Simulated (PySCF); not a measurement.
Gas-phase reaction: AlF₃.NH₃ + N = AlH + 3 F + 2 NH

Computed with PySCF and rigid-rotor harmonic-oscillator thermochemistry at 1 bar. † marks an energy on the PBE0/def2-TZVP geometry and frequencies; other levels use their own. MP2 and CCSD(T) freeze the core. 6-31G* has spherical d functions here. Open shells (unrestricted): N (multiplicity 4), F (multiplicity 2, electronic degeneracy 6), NH (multiplicity 3); the rest are closed-shell singlets. Spin-orbit splitting is ignored; it lowers the true energy and changes the entropy of F. B3LYP is the form with VWN-RPA correlation. Adducts (AlF₃.NH₃) have no counterpoise correction, and HF, PBE, BLYP, B3LYP and PBE0 lack dispersion. AlF₃.NH₃: computed as isolated molecules; such fragments, hydroxides, amides, oligomers or adducts are transient or little studied in the gas. MP2 isn't extrapolated to the basis-set limit; its ΔH°(298 K) is 2162.5 kJ in def2-SVP and 2237.4 kJ in def2-TZVPP. CCSD(T) isn't extrapolated to the basis-set limit; its ΔH°(298 K) is 2027.5 kJ in def2-SVP and 2093.8 kJ in def2-TZVPP. The harmonic model lacks anharmonicity and excited electronic states, which grow with temperature; levels with a mode under 35 cm⁻¹ are left out. Soft modes under 120 cm⁻¹ make the harmonic entropy rough for AlF₃.NH₃.

| level | ΔE electronic, kJ | ΔH°(298 K), kJ | ΔS°(298 K), J/K | ΔG°(1600 K), kJ |
|---|---|---|---|---|
| B3LYP/6-31G* | 2107 | 2049 | 532 | 1190 |
| B3LYP/def2-TZVP† | 2112 | 2055 | 527 | 1204 |
| CCSD(T)/def2-SVP† | 2084 | 2027 | 527 | 1177 |
| MP2/def2-SVP† | 2219 | 2162 | 527 | 1312 |
| MP2/def2-TZVPP† | 2294 | 2237 | 527 | 1387 |
| PBE/def2-TZVP† | 2173 | 2116 | 527 | 1266 |
| PBE0/def2-SVP† | 2126 | 2069 | 527 | 1218 |
| r2SCAN/def2-TZVP† | 2185 | 2128 | 527 | 1277 |
| LDA/def2-TZVP† | 2493 | 2436 | 527 | 1586 |
ΔH° is lowest at CCSD(T)/def2-SVP† and highest at LDA/def2-TZVP†. No reference value is set beside these.
